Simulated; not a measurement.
Job for the program: R-PBE/def2-TZVPPD on CH4 (SMILES C) with ghost functions, monomers drawn apart or pushed together. Files ending in .json are basis or fitting sets from the Basis Set Exchange.

Input for the program:
```yaml
crystal:
  periodic: [false, false, false]
  atoms:
    - {symbol: C, position_ang: [-0.02375127, 0.08596840, 0.25668292]}
    - {symbol: H, position_ang: [0.55077400, 0.99697045, 0.42465602]}
    - {symbol: H, position_ang: [-0.02841226, -0.51652915, 1.16365932]}
    - {symbol: H, position_ang: [-1.04657232, 0.35039658, -0.01038878]}
    - {symbol: H, position_ang: [0.42698342, -0.47678037, -0.56030286]}
basis:
  gaussian:
    orbitals: def2-TZVPPD.json
    ghost_atoms:
      - {symbol: C, position_ang: [1.26044244, 0.73810514, 3.93208282]}
      - {symbol: C, position_ang: [0.00007362, -0.07871831, 4.18254674]}
      - {symbol: C, position_ang: [-1.26563608, 0.67969697, 3.82965282]}
      - {symbol: O, position_ang: [-0.00686287, -1.27330214, 3.39003208]}
      - {symbol: H, position_ang: [1.26561816, 1.64202566, 4.54476341]}
      - {symbol: H, position_ang: [1.32108592, 1.02860832, 2.88183919]}
      - {symbol: H, position_ang: [2.15639860, 0.16355929, 4.18194450]}
      - {symbol: H, position_ang: [-0.03866712, -0.35647508, 5.24490117]}
      - {symbol: H, position_ang: [-2.14237510, 0.05347810, 3.99602938]}
      - {symbol: H, position_ang: [-1.24882946, 0.97583956, 2.77942284]}
      - {symbol: H, position_ang: [-1.35725709, 1.57721059, 4.44332434]}
      - {symbol: H, position_ang: [0.80622511, -1.76051929, 3.56128334]}
hamiltonian:
  xc: {name: PBE}
scf: {lower_state_search: off}
```

The head of its log:

```
WARN dft: RAYON_NUM_THREADS=1 ignored (pool sized by the plan → 1); use --threads N
Functional definition: PBE
these checks for a lower state are left out or cut short: stability, starts, cluster_reference, orbital_swaps, neighbouring_geometries, increment
integrals: 0.38 GiB planned
1476 factors; their error is unknown
mean field: 1.87 GiB planned
mean field evaluation 1: about -1093.6192 eV, gradient 5.8e1 eV
mean field evaluation 2: about -1085.3321 eV, gradient 7.4e1 eV
```

Predict the final total energy.

-40.4644 hartree.
